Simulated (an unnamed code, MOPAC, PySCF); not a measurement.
Isomers of C4H8: 1 is C=C(C)C, 2 is C/C=C/C; one conformer of each (the lowest of an xTB search), B3LYP-D3(BJ)/def2-TZVP minima.
Isomer 1 (charge 0, multiplicity 1, Z-matrix in Å and degrees):
```
C
C 1 1.3301
H 2 1.0831 1 121.54
H 2 1.0831 3 116.93 1 180.00
C 1 1.5018 2 122.21 3 -0.02
H 5 1.0896 1 111.82 2 0.12
H 5 1.0944 6 108.38 1 -122.38
H 5 1.0944 6 108.38 7 -115.26
C 1 1.5018 2 122.21 3 179.98
H 9 1.0896 1 111.82 2 0.14
H 9 1.0944 10 108.39 1 -122.38
H 9 1.0944 10 108.38 11 -115.26
```
Isomer 2 (charge 0, multiplicity 1):
```xyz
12

C      1.935    -0.071    -0.232
C      0.570    -0.069     0.382
C     -0.570     0.069    -0.285
C     -1.935     0.071     0.329
H      1.884     0.057    -1.314
H      2.461    -1.008    -0.024
H      2.554     0.733     0.177
H      0.529    -0.192     1.463
H     -0.529     0.192    -1.365
H     -2.554    -0.733    -0.080
H     -2.460     1.008     0.122
H     -1.884    -0.057     1.411
```

No zero-point or thermal terms.

Rows in 6-31G* carry no dispersion term and start afresh at each structure (6-31G* with six Cartesian d functions). The state that PM7 reach isn't checked; PM7 holds dispersion and hydrogen-bond terms.

The values were computed with the unnamed code; MOPAC for PM7 (differences of heats of formation); PySCF for 6-31G* rows, the dispersion terms. Values without a source in brackets are computed.

Q: What electronic energy of isomer 2 less that of isomer 1 does PM7 give?

A: 4 kJ/mol
